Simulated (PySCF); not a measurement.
Gas-phase reaction: 3 SiH₂(NH₂)₂ + 2 SH → 4 NH₂ + 2 SN + 3 SiH₄

Computed with PySCF and rigid-rotor harmonic-oscillator thermochemistry at 1 bar. † marks an energy on the PBE0/def2-TZVP geometry and frequencies; other levels use their own. 6-31G* has spherical d functions here. Open shells (unrestricted): SH (multiplicity 2), NH₂ (multiplicity 2), SN (multiplicity 2); the rest are closed-shell singlets. Spin-orbit splitting is ignored; it lowers the true energy and changes the entropy of SH, SN. B3LYP is the form with VWN-RPA correlation. SiH₂(NH₂)₂: computed as isolated molecules; such fragments, hydroxides, amides, oligomers or adducts are transient or little studied in the gas.

```json
[
 {"level": "B3LYP/6-31G*", "ΔH°(298 K), kJ": "(withheld)"},
 {"level": "B3LYP/def2-TZVP†", "ΔH°(298 K), kJ": "(withheld)"},
 {"level": "PBE/def2-SVP", "ΔH°(298 K), kJ": "(withheld)"},
 {"level": "PBE/def2-TZVP†", "ΔH°(298 K), kJ": "1491"},
 {"level": "PBE0/def2-QZVP†", "ΔH°(298 K), kJ": "1556"},
 {"level": "ωB97X-V/def2-TZVP†", "ΔH°(298 K), kJ": "1558"}
]
```

Q: What belongs in the gaps?

A: 
- B3LYP/6-31G*, ΔH°(298 K), kJ: 1401
- B3LYP/def2-TZVP†, ΔH°(298 K), kJ: 1460
- PBE/def2-SVP, ΔH°(298 K), kJ: 1498
